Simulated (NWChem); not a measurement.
System: C₃H₅BCl₂; SMILES C=CCB(Cl)Cl

```xyz
11

B     -0.0609     0.5179    -0.1171
C     -0.7754    -0.8185    -0.5413
C     -0.0477    -2.0985    -0.2418
C     -0.5409    -3.1122     0.4898
H     -0.8926    -0.7017    -1.6501
H     -1.8125    -0.8322    -0.1458
H      0.9769    -2.1780    -0.6468
H     -1.5553    -3.0734     0.9217
H      0.0523    -4.0188     0.6851
Cl     1.6910     0.6224     0.0510
Cl    -1.0016     1.9888     0.1361
```
Atoms are numbered in this order, from 1.

Program: NWChem. Medium grid unless said otherwise, to which SCAN and Minnesota functionals are sensitive. Structure relaxed at the PBE-D3(BJ)/def2-SVP level. Level r2SCAN/def2-SVP: single points from the atomic guess with DIIS by default; each run changes one setting, and all converged runs end within 0.3 mHa of each other.

Problem. Which setting needs the most SCF iterations, or fails (level shift of 0.5 Ha throughout; occupation smearing of 0.005 Ha; defaults; core-Hamiltonian guess; no level shifting; no DIIS, 40 % damping)?

Solution. no DIIS, 40 % damping, which doesn't converge.
| setting | SCF iterations |
|---|---|
| defaults | 9 |
| no level shifting | 9 |
| level shift of 0.5 Ha throughout | 12 |
| occupation smearing of 0.005 Ha | 9 |
| core-Hamiltonian guess | 17 |
| no DIIS, 40 % damping | not converged in 200 |
